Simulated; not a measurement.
```cif
data_Ge4Rh12
_chemical_formula_sum 'Ge4 Rh12'
_space_group_name_H-M_alt 'Fm-3m'
_space_group_IT_number 225
_space_group_name_Hall '-F 4 2 3'
_cell_length_a 6.12577
_cell_length_b 6.12577
_cell_length_c 6.12577
_cell_angle_alpha 90.000
_cell_angle_beta 90.000
_cell_angle_gamma 90.000
loop_
_atom_site_label
_atom_site_type_symbol
_atom_site_symmetry_multiplicity
_atom_site_Wyckoff_symbol
_atom_site_fract_x
_atom_site_fract_y
_atom_site_fract_z
_atom_site_occupancy
Ge1 Ge 4 a 0.00000 0.00000 0.00000 1
Rh1 Rh 4 b 0.50000 0.50000 0.50000 1
Rh2 Rh 8 c 0.25000 0.25000 0.25000 1
```

### Question
Do the factor-group analysis of the Γ-point phonons.

### Answer
Point group m-3m, 4 atoms in the primitive cell, 12 modes. Γ = T2g + 3T1u. Acoustic: T1u. IR active: 2T1u. Raman active: T2g. Silent: none. (Labels as in phonopy's character tables, standard setting.)

The structure was relaxed: PBE, not spin-polarised, no dispersion term. These elements were put into this structure type; it need not be a real phase. Worked out with spglib and pymatgen to 0.01 Å.
